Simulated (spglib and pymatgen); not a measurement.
Space group Pbca (No. 61); a = 7.897 Å, b = 15.236 Å, c = 8.228 Å, α = β = γ = 90.00°

```
atom  site  symmetry       x       y       z
----  ----  --------  ------  ------  ------
Eu      8c         1  0.2764  0.3907  0.0517
I       8c         1  0.1622  0.2974  0.3938
I       8c         1  0.4939  0.0341  0.2313
```

Question: List all atoms of the conventional cell.

Answer: 24 atoms, in fractional coordinates:

```json
[
 {"atom": "Eu", "x": "0.2236", "y": "0.6093", "z": "0.5517"},
 {"atom": "Eu", "x": "0.2236", "y": "0.8907", "z": "0.0517"},
 {"atom": "Eu", "x": "0.2764", "y": "0.1093", "z": "0.5517"},
 {"atom": "Eu", "x": "0.2764", "y": "0.3907", "z": "0.0517"},
 {"atom": "Eu", "x": "0.7236", "y": "0.6093", "z": "0.9483"},
 {"atom": "Eu", "x": "0.7236", "y": "0.8907", "z": "0.4483"},
 {"atom": "Eu", "x": "0.7764", "y": "0.1093", "z": "0.9483"},
 {"atom": "Eu", "x": "0.7764", "y": "0.3907", "z": "0.4483"},
 {"atom": "I", "x": "0.1622", "y": "0.2026", "z": "0.8938"},
 {"atom": "I", "x": "0.1622", "y": "0.2974", "z": "0.3938"},
 {"atom": "I", "x": "0.3378", "y": "0.7026", "z": "0.8938"},
 {"atom": "I", "x": "0.3378", "y": "0.7974", "z": "0.3938"},
 {"atom": "I", "x": "0.6622", "y": "0.2026", "z": "0.6062"},
 {"atom": "I", "x": "0.6622", "y": "0.2974", "z": "0.1062"},
 {"atom": "I", "x": "0.8378", "y": "0.7026", "z": "0.6062"},
 {"atom": "I", "x": "0.8378", "y": "0.7974", "z": "0.1062"},
 {"atom": "I", "x": "0.0061", "y": "0.5341", "z": "0.2313"},
 {"atom": "I", "x": "0.0061", "y": "0.9659", "z": "0.7313"},
 {"atom": "I", "x": "0.4939", "y": "0.0341", "z": "0.2313"},
 {"atom": "I", "x": "0.4939", "y": "0.4659", "z": "0.7313"},
 {"atom": "I", "x": "0.5061", "y": "0.5341", "z": "0.2687"},
 {"atom": "I", "x": "0.5061", "y": "0.9659", "z": "0.7687"},
 {"atom": "I", "x": "0.9939", "y": "0.0341", "z": "0.2687"},
 {"atom": "I", "x": "0.9939", "y": "0.4659", "z": "0.7687"}
]
```

The structure is the DFT-relaxed one (GGA, GGA+U or r2SCAN) of Materials Project entry mp-570799. By spglib and pymatgen, symprec 0.01 Å.
